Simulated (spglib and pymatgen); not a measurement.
Space group Pnma (No. 62); a = 8.166 Å, b = 3.956 Å, c = 13.722 Å, α = 90.00°, β = 90.00°, γ = 90.00°

```
atom  site  symmetry       x       y       z
----  ----  --------  ------  ------  ------
Nd      4c       .m.  0.0945  0.2500  0.8282
Cr      4c       .m.  0.3391  0.2500  0.0512
Se      4c       .m.  0.0137  0.7500  0.3912
Se      4c       .m.  0.3423  0.2500  0.4941
Se      4c       .m.  0.1904  0.2500  0.2116
```

The cell is strained by -3 % along [100]; perpendicular directions and fractional coordinates are kept.

### Question
Which space group has the crystal after this change?

### Answer
Orthorhombic, point group mmm (order 8, from 8), Pearson symbol oP20. Sites in one of the equivalent settings:

Space group Pnma (No. 62); a = 7.9211 Å, b = 3.9563 Å, c = 13.7217 Å, α = β = γ = 90.00°

```tsv
atom	site	symmetry	x	y	z
Nd	4c	.m.	0.0945	0.2500	0.8282
Cr	4c	.m.	0.3391	0.2500	0.0512
Se	4c	.m.	0.0137	0.7500	0.3912
Se	4c	.m.	0.3423	0.2500	0.4941
Se	4c	.m.	0.1904	0.2500	0.2116
```

The structure is the DFT-relaxed one (GGA, GGA+U or r2SCAN) of Materials Project entry mp-864797. By spglib and pymatgen, symprec 0.01 Å.
